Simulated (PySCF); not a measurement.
Gas-phase reaction: Al₂F₆ + 2 AlO = 2 AlOF + 2 AlF₂

Energies from PySCF (xtb for GFN2), thermal terms from the rigid-rotor harmonic-oscillator model, ideal gas at 1 bar. The comparison is the NASA 1993 polynomial table, which mixes measured and estimated data. After a fit of one offset per element over all species, the range-separated, M06-2X, PBE0/def2-QZVP and CCSD(T)/def2-TZVPP enthalpies, where run, lie to one side of the table for Al₂F₆ (+36 kJ/mol), AlOF (+153 kJ/mol), AlF₂ (+60 kJ/mol): a fault of the table's entry, another state or a shared error of the levels is possible; this was not checked at source. † marks an energy on the PBE0/def2-TZVP geometry and frequencies; other levels use their own. Open shells (unrestricted): AlO (multiplicity 2), AlF₂ (multiplicity 2); the rest are closed-shell singlets. GFN2 has no spin-polarisation term. B3LYP is the form with VWN-RPA correlation. For this reaction the table lies outside the span of B3LYP, M06-2X, PBE0, r2SCAN, ωB97M-V, ωB97X-V in their largest bases here; which side is off was not settled. The table's entry may be an old estimate for Al₂F₆, AlO, AlOF, AlF₂ (not checked at source).

| level | ΔH°(298 K), kJ |
|---|---|
| table | -52.5 |
| B3LYP/def2-TZVP† | 325.2 |
| BLYP/def2-TZVP† | 300.4 |
| GFN2-xTB | 101.8 |
| M06-2X/def2-TZVP† | 358.9 |
| PBE/def2-TZVP† | 307.3 |
| PBE0/def2-QZVP† | (withheld) |
| PBE0/def2-TZVP | 328.5 |
| r2SCAN/def2-TZVP† | 342.7 |
| LDA/def2-TZVP† | (withheld) |
| ωB97M-V/def2-TZVP† | (withheld) |
| ωB97X-V/def2-TZVP† | (withheld) |

Problem. What belongs in the gaps?

Solution. 
- PBE0/def2-QZVP†, ΔH°(298 K), kJ: 330.4
- LDA/def2-TZVP†, ΔH°(298 K), kJ: 354.3
- ωB97M-V/def2-TZVP†, ΔH°(298 K), kJ: 354.8
- ωB97X-V/def2-TZVP†, ΔH°(298 K), kJ: 339.5
